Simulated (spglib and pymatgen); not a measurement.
Space group I4/mmm (No. 139); a = b = 4.1889 Å, c = 9.6731 Å, α = β = γ = 90.00°

```json
[
 {"atom": "Sm", "site": "2a", "symmetry": "4/mmm", "x": "0.0000", "y": "0.0000", "z": "0.0000"},
 {"atom": "Si", "site": "4e", "symmetry": "4mm", "x": "0.0000", "y": "0.0000", "z": "0.3651"},
 {"atom": "Ru", "site": "4d", "symmetry": "-4m2", "x": "0.0000", "y": "0.5000", "z": "0.2500"}
]
```

**Question.** List the strongest reflections for Cu Kα radiation (λ = 1.54184 Å).

**Answer.** Simulated powder pattern, Cu Kα, λ = 1.54184 Å (kinematic, ideal powder, no thermal factors, no anomalous dispersion; the 30 strongest lines at most, above 1 %, up to 2θ = 90°):

| 2θ (°) | I/Imax (%) | hkl |
|---|---|---|
| 18.34 | 5.2 | (002) |
| 23.14 | 29 | (101) |
| 35.12 | 33 | (103) |
| 35.54 | 100 | (112) |
| 37.18 | 16 | (004) |
| 43.19 | 40 | (200) |
| 47.30 | 1.4 | (202) |
| 48.60 | 3.9 | (114) |
| 49.56 | 8.1 | (211) |
| 52.07 | 8.4 | (105) |
| 56.84 | 16 | (213) |
| 58.28 | 17 | (204) |
| 62.74 | 13 | (220) |
| 65.97 | 19 | (116)+(222) |
| 67.81 | 1.6 | (301) |
| 69.90 | 6.9 | (215) |
| 73.98 | 3.7 | (303) |
| 74.23 | 22 | (312)+(206) |
| 75.24 | 8.0 | (224) |
| 79.22 | 3.2 | (008) |
| 83.15 | 1.5 | (314) |
| 83.88 | 1.8 | (321) |
| 85.83 | 2.0 | (305) |
| 87.77 | 1.2 | (217) |
| 89.71 | 4.7 | (323) |

Structure: Materials Project mp-4072, relaxed with DFT. (spglib and pymatgen; tolerance 0.01 Å.)
